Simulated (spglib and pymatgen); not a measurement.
GaCu3 structure problem

Space group Pm-3m (No. 221); a = 3.6454 Å, b = 3.6454 Å, c = 3.6454 Å, α = 90.00°, β = 90.00°, γ = 90.00°

```tsv
atom	site	symmetry	x	y	z
Ga	1a	m-3m	0.0000	0.0000	0.0000
Cu	3c	4/mm.m	0.0000	0.5000	0.5000
```

**Question.** Compute the powder pattern for Cu Kα radiation (λ = 1.54184 Å).

**Answer.** Simulated powder pattern, Cu Kα, λ = 1.54184 Å (kinematic, ideal powder, no thermal factors, no anomalous dispersion; the 30 strongest lines at most, above 1 %, up to 2θ = 90°):

```
2θ (°)  I/Imax (%)    hkl
------  ----------  -----
42.97          100  (111)
50.04           47  (200)
73.48           27  (220)
89.08           32  (311)
```

Structure: Materials Project mp-1183995, relaxed with DFT. Analysis: spglib and pymatgen, 0.01 Å.
